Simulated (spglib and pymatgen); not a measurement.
```yaml
crystal:
  lattice:
    - [8.33786, 0.00000, 0.00000]
    - [-4.16893, 7.22080, 0.00000]
    - [0.00000, 0.00000, 5.49712]
  atoms:
    - { symbol: Ba, position: [0.63888, 0.71995, 0.75000] }
    - { symbol: Ba, position: [0.36112, 0.28005, 0.25000] }
    - { symbol: Ba, position: [0.91893, 0.63888, 0.25000] }
    - { symbol: Ba, position: [0.08107, 0.36112, 0.75000] }
    - { symbol: Ba, position: [0.28005, 0.91893, 0.75000] }
    - { symbol: Ba, position: [0.71995, 0.08107, 0.25000] }
    - { symbol: Cr, position: [0.66667, 0.33333, 0.75000] }
    - { symbol: Cr, position: [0.33333, 0.66667, 0.25000] }
    - { symbol: N, position: [0.54637, 0.68151, 0.25000] }
    - { symbol: N, position: [0.45363, 0.31849, 0.75000] }
    - { symbol: N, position: [0.86486, 0.54637, 0.75000] }
    - { symbol: N, position: [0.13514, 0.45363, 0.25000] }
    - { symbol: N, position: [0.31849, 0.86486, 0.25000] }
    - { symbol: N, position: [0.68151, 0.13514, 0.75000] }
```

Task: Compute the reciprocal basis b1, b2, b3 (a_i·b_j = 2π δ_ij).

Result: rows in 1/Å:
```
0.7536  0.4351  0.0000
0.0000  0.8702  0.0000
0.0000  0.0000  1.1430
```

Zone volume 0.7495 Å⁻³.

Task: Reduce the Γ-centred 5×5×6 Monkhorst–Pack mesh by symmetry and time reversal: how many points are left?

Result: 20 of 150.

Task: Which high-symmetry points and path would a band plot use?

Result: This is not unique; one that fits is the path of Hinuma et al. (seekpath, lattice type hP2): Γ–M, M–K, K–Γ, Γ–A, A–L, L–H, H–A, L–M, H–K.

```
point      k1      k2      k3
-----  ------  ------  ------
Γ      0.0000  0.0000  0.0000
M      0.5000  0.0000  0.0000
K      0.3333  0.3333  0.0000
A      0.0000  0.0000  0.5000
L      0.5000  0.0000  0.5000
H      0.3333  0.3333  0.5000
```

Structure: Materials Project mp-12905, relaxed with DFT. (spglib and pymatgen; tolerance 0.01 Å.)
